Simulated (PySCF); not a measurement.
Isomers of C2H3NO. Isolated molecules, 0 K electronic values unless said otherwise. One relaxed conformer stands for each flexible species; it need not be the lowest. Strings in code marks are SMILES.

Level of theory: PySCF with B3LYP-D3(BJ)/def2-TZVP. B3LYP has the VWN-RPA correlation part, as in Gaussian. Excitations are Tamm–Dancoff values on a coarser integration grid. The basis has no diffuse functions, so Rydberg states are missing or too high.

| species | S1 excitation (TDA) (eV) | HOMO (eV) | S1–T1 gap (TDA) (eV) |
|---|---|---|---|
| `C1(=N/[H])/CO1` | 6.38 | -7.77 | 0.89 |
| `N=C=CO` | [?] | -5.99 | 0.51 |
| `NC#CO` | 5.23 | [?] | 0.28 |
| `NC=C=O` | 3.50 | -6.61 | [?] |

Task: Complete the blanks.

Result: 
- `N=C=CO`, S1 excitation (TDA) (eV): 3.34
- `NC#CO`, HOMO (eV): -5.91
- `NC=C=O`, S1–T1 gap (TDA) (eV): 0.39
